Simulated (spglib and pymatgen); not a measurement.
Space group I4₁md (No. 109); a = b = 4.216 Å, c = 14.959 Å, α = β = γ = 90.00°

| atom | site | symmetry | x | y | z |
|---|---|---|---|---|---|
| La | 4a | 2mm. | 0.0000 | 0.0000 | 0.2482 |
| As | 4a | 2mm. | 0.0000 | 0.0000 | 0.8274 |
| Ir | 4a | 2mm. | 0.0000 | 0.0000 | 0.6624 |

Task: What layers does a cut along (100) meet, and what is the surface unit cell?

Result: Surface mesh 4.216 Å × 14.959 Å, angle 90.0°, area 63.07 Å². The stacking repeats (up to a lateral shift) every 2.108 Å. Layers (atoms within 0.1 Å grouped), per mesh:

```tsv
layer	height (Å)	atoms	gap to next (Å)
1	0.00	As2 Ir2 La2	2.11
```

Coordinates from mp-1071028 of the Materials Project (computed, not measured). By spglib and pymatgen, symprec 0.01 Å.
